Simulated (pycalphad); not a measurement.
Source of the numbers: pycalphad with the COST 507 light-alloy database (1999); pressure 1 atm. The data set is of 1999 and partly superseded. Not assessed as a whole: an extrapolation from subsystems, which can miss ternary compounds. Diffusion is slow at the low end, where real alloys seldom reach equilibrium.

## Al-2.3Cr-0.4646Cu (wt.%): equilibrium cooling sequence

| T (K) | phases above | phases below |
|---|---|---|
| 1063.3 | liquid | AL11CR2 + liquid |
| 1041.1 | AL11CR2 + liquid | AL13CR2 + liquid |
| 933.5 | AL13CR2 + liquid | AL13CR2 + fcc + liquid |
| 921.1 | AL13CR2 + fcc + liquid | AL13CR2 + fcc |
| 579.1 | AL13CR2 + fcc | AL13CR2 + ALCU_THETA + fcc |

Changes were sought between steps of 75 K, so a narrower field can be missed.

Database names, with the compositions (at.%) that they take in these runs: AL13CR2: Al 87 Cr 13; ALCU_THETA: Al 67 Cu 33.
